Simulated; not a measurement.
Space group Cmcm (No. 63); a = 3.313 Å, b = 9.444 Å, c = 4.350 Å, α = β = γ = 90.00°

```tsv
atom	site	symmetry	x	y	z
Ge	4c	m2m	0.0000	0.5895	0.2500
Ta	4c	m2m	0.0000	0.1339	0.7500
```

Task: List all atoms of the conventional cell.

Result: 8 atoms, in fractional coordinates:

```csv
atom,x,y,z
Ge,0.0000,0.4105,0.7500
Ge,0.0000,0.5895,0.2500
Ge,0.5000,0.0895,0.2500
Ge,0.5000,0.9105,0.7500
Ta,0.0000,0.1339,0.7500
Ta,0.0000,0.8661,0.2500
Ta,0.5000,0.3661,0.2500
Ta,0.5000,0.6339,0.7500
```

The structure was relaxed: PBE, not spin-polarised, no dispersion term. This is a model phase: the elements were set into a structure type, and it need not exist. Worked out with spglib and pymatgen to 0.01 Å.
